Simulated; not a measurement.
# Work function of bcc Ba face by face (PBE)

Does the work function of Ba follow how densely a face is packed?

All values are computed: unnamed code, PBE, plane waves, scalar-relativistic unless marked; slabs or sheets with vacuum, the vacuum level from the planar mean of the electrostatic potential.

```
 face  atoms in the slab  top-layer atoms per Å²  work function (eV)
(210)                 12                   0.018                2.34
(211)                  8                   0.032                2.35
```

The densest face listed is +0.01 eV against the most open one. The difference is within the scatter of thin slabs and meshes, so no order can be read.

The slabs are 1×1 cuts on the parent's lattice, 12.2 to 14.1 Å between the outer relaxed layers. Two faces can't establish a trend.

Measured cost of this study's runs, whether or not they are used above (PBE, Ba, cutoff 420 eV), all on 4 threads of Arm Neoverse V1, shared host:

| run | atoms | k-mesh | wall time |
| --- | --- | --- | --- |
| relaxation of atoms | 12 | 6×4×1 | 2.2 min |
| SCF, states at listed k-points and DOS | 12 | 8×4×1 | 3.8 min |
| relaxation of atoms | 8 | 12×12×1 | 2.2 min |
| SCF, states at listed k-points, fields at the nuclei and DOS | 8 | 14×14×1 | 2.4 min |

[Logs are printed without paths, hosts, clocks, repeated set-up lines and the standing remarks that a program may print on its own settings, such as how far it seeks lower states.]
